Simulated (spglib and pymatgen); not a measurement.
Space group Ibam (No. 72); a = 5.0912 Å, b = 10.1283 Å, c = 12.0180 Å, α = β = γ = 90.00°

```json
[
 {"atom": "Cs", "site": "8j", "symmetry": "..m", "x": "0.2386", "y": "0.3725", "z": "0.0000"},
 {"atom": "Li", "site": "8g", "symmetry": ".2.", "x": "0.0000", "y": "0.2597", "z": "0.2500"},
 {"atom": "Li", "site": "4b", "symmetry": "222", "x": "0.0000", "y": "0.5000", "z": "0.2500"},
 {"atom": "Ga", "site": "4a", "symmetry": "222", "x": "0.0000", "y": "0.0000", "z": "0.2500"},
 {"atom": "O", "site": "16k", "symmetry": "1", "x": "0.2322", "y": "0.1175", "z": "0.1758"}
]
```

List all atoms of the conventional cell.

40 atoms, in fractional coordinates:

```json
[
 {"atom": "Cs", "x": "0.2386", "y": "0.3725", "z": "0.0000"},
 {"atom": "Cs", "x": "0.2386", "y": "0.6275", "z": "0.5000"},
 {"atom": "Cs", "x": "0.2614", "y": "0.1275", "z": "0.5000"},
 {"atom": "Cs", "x": "0.2614", "y": "0.8725", "z": "0.0000"},
 {"atom": "Cs", "x": "0.7386", "y": "0.1275", "z": "0.0000"},
 {"atom": "Cs", "x": "0.7386", "y": "0.8725", "z": "0.5000"},
 {"atom": "Cs", "x": "0.7614", "y": "0.3725", "z": "0.5000"},
 {"atom": "Cs", "x": "0.7614", "y": "0.6275", "z": "0.0000"},
 {"atom": "Li", "x": "0.0000", "y": "0.2597", "z": "0.2500"},
 {"atom": "Li", "x": "0.0000", "y": "0.2597", "z": "0.7500"},
 {"atom": "Li", "x": "0.0000", "y": "0.7403", "z": "0.2500"},
 {"atom": "Li", "x": "0.0000", "y": "0.7403", "z": "0.7500"},
 {"atom": "Li", "x": "0.5000", "y": "0.2403", "z": "0.2500"},
 {"atom": "Li", "x": "0.5000", "y": "0.2403", "z": "0.7500"},
 {"atom": "Li", "x": "0.5000", "y": "0.7597", "z": "0.2500"},
 {"atom": "Li", "x": "0.5000", "y": "0.7597", "z": "0.7500"},
 {"atom": "Li", "x": "0.0000", "y": "0.5000", "z": "0.2500"},
 {"atom": "Li", "x": "0.0000", "y": "0.5000", "z": "0.7500"},
 {"atom": "Li", "x": "0.5000", "y": "0.0000", "z": "0.2500"},
 {"atom": "Li", "x": "0.5000", "y": "0.0000", "z": "0.7500"},
 {"atom": "Ga", "x": "0.0000", "y": "0.0000", "z": "0.2500"},
 {"atom": "Ga", "x": "0.0000", "y": "0.0000", "z": "0.7500"},
 {"atom": "Ga", "x": "0.5000", "y": "0.5000", "z": "0.2500"},
 {"atom": "Ga", "x": "0.5000", "y": "0.5000", "z": "0.7500"},
 {"atom": "O", "x": "0.2322", "y": "0.1175", "z": "0.1758"},
 {"atom": "O", "x": "0.2322", "y": "0.1175", "z": "0.8242"},
 {"atom": "O", "x": "0.2322", "y": "0.8825", "z": "0.3242"},
 {"atom": "O", "x": "0.2322", "y": "0.8825", "z": "0.6758"},
 {"atom": "O", "x": "0.2678", "y": "0.3825", "z": "0.3242"},
 {"atom": "O", "x": "0.2678", "y": "0.3825", "z": "0.6758"},
 {"atom": "O", "x": "0.2678", "y": "0.6175", "z": "0.1758"},
 {"atom": "O", "x": "0.2678", "y": "0.6175", "z": "0.8242"},
 {"atom": "O", "x": "0.7322", "y": "0.3825", "z": "0.1758"},
 {"atom": "O", "x": "0.7322", "y": "0.3825", "z": "0.8242"},
 {"atom": "O", "x": "0.7322", "y": "0.6175", "z": "0.3242"},
 {"atom": "O", "x": "0.7322", "y": "0.6175", "z": "0.6758"},
 {"atom": "O", "x": "0.7678", "y": "0.1175", "z": "0.3242"},
 {"atom": "O", "x": "0.7678", "y": "0.1175", "z": "0.6758"},
 {"atom": "O", "x": "0.7678", "y": "0.8825", "z": "0.1758"},
 {"atom": "O", "x": "0.7678", "y": "0.8825", "z": "0.8242"}
]
```

The structure is the DFT-relaxed one (GGA, GGA+U or r2SCAN) of Materials Project entry mp-555140. Analysis: spglib and pymatgen, 0.01 Å.
